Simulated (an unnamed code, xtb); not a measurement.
Pulling on the Si1–H4 bond in H2I2Si (SMILES I[SiH2]I) (multiplicity 1 held, fragments rigid). Energies count from the point at 1.473 Å.
Geometry at that point (charge 0, multiplicity 1):
```
atom    x (Å)    y (Å)    z (Å)
----  -------  -------  -------
Si    -0.0122  -1.1781   0.0394
I      2.0298   0.1732   0.0177
I     -2.0258   0.2136  -0.0307
H     -0.0349  -1.9618   1.2861
H     -0.0066  -2.0437  -1.1520
```

R- and RO- levels are restricted; in cc, def2 and unpolarised 6-31G sets they are followed outwards from rest. Unrestricted levels (U-) break spin symmetry where that is lower. Active spaces are followed from a long bond inwards. Levels need not reach the same state.

Correlated levels freeze the cores. Filled d and f shells under p-block atoms count as core.

Programs: the unnamed code with Gaussian orbitals; xtb for the GFN methods. Values without a source in brackets are computed. In def2 rows elements past Kr take small-core potentials, without spin–orbit coupling. The GFN methods have no spin term and hold the electronic entropy of 300 K.

Energies in kcal/mol.

```csv
R (Å),GFN2-xTB,U-SCS-MP2/def2-SVP,R-CCSDT(Q)/def2-SVP,"CASSCF(2,2)/def2-SVP","FIC-MRCISD+Q on CASSCF(2,2)/def2-SVP"
1.178,37.3,31.3,31.5,33.5,31.4
1.325,4.7,6.3,6.4,7.4,6.4
1.473,0.0,0.0,0.0,0.0,0.0
1.620,4.6,3.9,3.6,2.7,3.6
1.767,11.9,13.0,12.1,10.3,12.2
1.988,24.7,30.4,28.3,25.4,28.4
2.209,38.8,54.1,44.1,40.5,44.4
2.577,60.6,77.2,64.8,60.4,65.2
2.945,78.0,84.1,76.9,72.3,77.5
3.387,92.2,86.5,83.5,78.8,84.2
3.976,101.6,87.3,85.9,81.4,86.9
4.713,104.8,87.5,86.4,82.0,87.5
```

Doubts at one or more of the structures used: a spin-contaminated determinant (U-SCS-MP2/def2-SVP); a restricted determinant that unrestricted orbitals would lower (R-CCSDT(Q)/def2-SVP); other coupled-cluster roots lie near (R-CCSDT(Q)/def2-SVP).
